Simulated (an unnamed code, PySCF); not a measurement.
Spin states of I3Nb (SMILES [I][Nb]([I])[I]), each relaxed with B3LYP-D3(BJ)/def2-TZVP.
State 1 (charge 0, multiplicity 3):
```xyz
4

Nb     0.053    -0.007     0.028
I     -2.127    -1.466    -0.349
I     -0.114     2.350    -1.170
I      2.129    -0.810     1.435
```
State 2 (charge 0, multiplicity 1):
```csv
atom,x (Å),y (Å),z (Å)
Nb,-0.0141,0.0165,-0.0141
I,-2.0831,-1.5502,-0.2885
I,-0.0080,2.3752,-1.1310
I,2.0472,-0.7746,1.3775
```

Singlets are restricted, other states unrestricted; no spin–orbit coupling, no relativity up to Kr; see below for the cores. The largest T1 diagnostic is 0.023.

Run with the unnamed code (Gaussian orbitals); PySCF for the dispersion terms. Each number belongs to the level named beside it. In def2 rows elements past Kr take small-core potentials, without spin–orbit coupling.

Q: What energy of the multiplicity-1 state less that of the multiplicity-3 state does BLYP-D3(BJ)/def2-TZVPP give?

A: 9.9 kcal/mol

Q: What energy of the multiplicity-1 state less that of the multiplicity-3 state does r2SCAN-D4/def2-TZVPP give?

A: 17.3 kcal/mol

Q: Estimate the energy of the multiplicity-1 state less that of the multiplicity-3 state that CAM-B3LYP/def2-TZVPP returns for this input.

A: 13.1 kcal/mol

The unnamed code is a program for electronic structure.
